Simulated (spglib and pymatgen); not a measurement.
A powder of Mn$_{2}$Ge is hexagonal.

Simulated powder pattern, Cu Kα, λ = 1.54184 Å (kinematic, ideal powder, no thermal factors, no anomalous dispersion; the 18 strongest lines at most, above 1 %, up to 2θ = 90°):

```tsv
2θ (°)	I/Imax (%)
24.55	1.1
30.23	4.1
35.15	9.8
43.22	100
43.35	83
53.65	1.0
56.88	14
62.87	25
71.24	1.0
74.30	6.0
79.26	15
79.35	25
89.77	4.0
```

Question: Index the lines and give the lattice centring and cell parameters.

Answer: Centring P, a = 4.1868 Å, b = 4.1868 Å, c = 5.1061 Å, α = 90.00°, β = 90.00°, γ = 120.00°. Lines: 24.55° (1 0 -1 0), 30.23° (1 0 -1 1), 35.15° (0002), 43.22° (1 1 -2 0), 43.35° (1 0 -1 2), 53.65° (2 0 -2 1), 56.88° (1 1 -2 2), 62.87° (2 0 -2 2), 71.24° (2 1 -3 1), 74.30° (0004), 79.26° (3 0 -3 0), 79.35° (2 1 -3 2), 89.77° (3 0 -3 2). The structure behind the pattern has space group P6₃/mmc (No. 194); the lines alone need not fix it.

Coordinates from mp-20473 of the Materials Project (computed, not measured). By spglib and pymatgen, symprec 0.01 Å.
